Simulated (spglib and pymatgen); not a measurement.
**Te6IrBr3: a form to analyse**

Space group R-3c, hexagonal axes (No. 167); a = b = 15.0590 Å, c = 9.9057 Å, α = β = 90.00°, γ = 120.00°

```
atom  site  symmetry       x       y       z
----  ----  --------  ------  ------  ------
Te     36f         1  0.0749  0.1685  0.0952
Ir      6a        32  0.0000  0.0000  0.2500
Br     18e        .2  0.2667  0.2667  0.2500
```

Q: Which reflections appear in the electron diffraction pattern down [1 -1 0]?

A: one of each Friedel pair, out to 0.40 1/Å (kinematic intensities, thin crystal, no double diffraction; above 0.5 % of the strongest):

| hkl | g (1/Å) | d (Å) | I (%) |
|---|---|---|---|
| 110 | 0.133 | 7.529 | 100 |
| 220 | 0.266 | 3.765 | 36 |
| 113 | 0.331 | 3.024 | 31 |
| 1 1 -3 | 0.331 | 3.024 | 31 |
| 330 | 0.398 | 2.510 | 74 |
| 223 | 0.403 | 2.482 | 0.9 |
| 2 2 -3 | 0.403 | 2.482 | 0.9 |

Coordinates from mp-1188957 of the Materials Project (computed, not measured). By spglib and pymatgen, symprec 0.01 Å.
